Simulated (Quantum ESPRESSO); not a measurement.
KRb2TlF6, space group Fm-3m (No. 225):

```xyz
10
Lattice="0.0000 4.6403 4.6403 4.6403 0.0000 4.6403 4.6403 4.6403 0.0000" Properties=species:S:1:pos:R:3 pbc="T T T"
K      4.6403     4.6403     4.6403
Rb     6.9605     6.9605     6.9605
Rb     2.3202     2.3202     2.3202
Tl     0.0000     0.0000     0.0000
F      2.1619     4.6403     4.6403
F      7.1188     4.6403     4.6403
F      4.6403     2.1619     4.6403
F      4.6403     7.1188     4.6403
F      4.6403     4.6403     2.1619
F      4.6403     4.6403     7.1188
```
The geometry is a computed Materials Project entry, not a measured one. It is KRb2TlF6 in Fm-3m; whether this form has been observed was not checked. Stability against distortions was not tested. Forces on the atoms reach 0.18 eV/Å at this level.

```csv
site,Wyckoff letter,site symmetry
K,b,m-3m
Rb,c,-43m
Tl,a,m-3m
F,e,4mm
```

Cores are frozen. Against all-electron runs on small test molecules, this scheme's |Vzz| missed by −6 to +4 % (−29 % in KF) on F.

**Question.** Where does symmetry force the field gradient to vanish or to be axial, and what does the PAW reconstruction of the field gradient on a scalar-relativistic PBE ground state (a modified build of Quantum ESPRESSO, JTH datasets) give?

**Answer.** 
```json
[
 {"site": "K", "by symmetry": "vanishes (cubic site)", "Vzz (a.u.)": "0", "η_Q": "–"},
 {"site": "Rb", "by symmetry": "vanishes (cubic site)", "Vzz (a.u.)": "0", "η_Q": "–"},
 {"site": "Tl", "by symmetry": "vanishes (cubic site)", "Vzz (a.u.)": "0", "η_Q": "–"},
 {"site": "F", "by symmetry": "axial, η = 0 (an axis of order 3 or more)", "Vzz (a.u.)": "0.879", "η_Q": "0.00"}
]
```
